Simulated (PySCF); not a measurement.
Gas-phase reaction: 2 Ga2O + 2 H2O2 → 4 GaOH + O2

Method: PySCF energies (xtb for GFN2) plus ideal-gas RRHO corrections (1 bar). † marks an energy on the PBE0/def2-TZVP geometry and frequencies; other levels use their own. MP2 and CCSD(T) freeze the core. Open shells (unrestricted): O2 (multiplicity 3); the rest are closed-shell singlets. GFN2 has no spin-polarisation term. Ga: all electrons, no relativistic terms. GaOH: computed as isolated molecules; such fragments, hydroxides, amides, oligomers or adducts are transient or little studied in the gas. MP2 isn't extrapolated to the basis-set limit. CCSD(T) isn't extrapolated to the basis-set limit. Warning, point group unlike the PBE0 one: GaOH, H2O2 (GFN2-xTB).

| level | ΔH°(298 K), kJ |
|---|---|
| CCSD(T)/def2-SVP† | ___ |
| CCSD(T)/def2-TZVPP† | ___ |
| GFN2-xTB | -23 |
| HF/def2-TZVP† | -266 |
| M06-2X/def2-TZVP† | -160 |
| MP2/def2-SVP† | ___ |
| MP2/def2-TZVPP† | -151 |
| PBE0/def2-QZVP† | ___ |
| PBE0/def2-SVP† | -158 |
| ωB97X-V/def2-TZVP† | -163 |

Problem. Fill in the missing entries.

Solution. 
- CCSD(T)/def2-SVP†, ΔH°(298 K), kJ: -141
- CCSD(T)/def2-TZVPP†, ΔH°(298 K), kJ: -148
- MP2/def2-SVP†, ΔH°(298 K), kJ: -152
- PBE0/def2-QZVP†, ΔH°(298 K), kJ: -176
